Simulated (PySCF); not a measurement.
Gas-phase reaction: 4 SiH₂Cl → 2 SiCl + 2 HCl + Si₂H₆

Method: PySCF energies plus ideal-gas RRHO corrections (1 bar). † marks an energy on the PBE0/def2-TZVP geometry and frequencies; other levels use their own. Open shells (unrestricted): SiH₂Cl (multiplicity 2), SiCl (multiplicity 2); the rest are closed-shell singlets. Spin-orbit splitting is ignored; it lowers the true energy and changes the entropy of SiCl. B3LYP is the form with VWN-RPA correlation. SiH₂Cl: computed as isolated molecules; such fragments, hydroxides, amides, oligomers or adducts are transient or little studied in the gas.

| level | ΔH°(298 K), kJ |
|---|---|
| B3LYP/def2-TZVP† | 81 |
| BLYP/def2-TZVP† | 65 |
| HF/def2-TZVP† | [?] |
| M06-2X/def2-TZVP† | 117 |
| PBE/def2-SVP | [?] |
| PBE0/def2-QZVP† | [?] |
| PBE0/def2-SVP† | [?] |
| PBE0/def2-TZVP | 111 |
| ωB97X-V/def2-TZVP† | 93 |

Question: What belongs in the gaps?

Answer: 
- HF/def2-TZVP†, ΔH°(298 K), kJ: 164
- PBE/def2-SVP, ΔH°(298 K), kJ: 87
- PBE0/def2-QZVP†, ΔH°(298 K), kJ: 106
- PBE0/def2-SVP†, ΔH°(298 K), kJ: 96
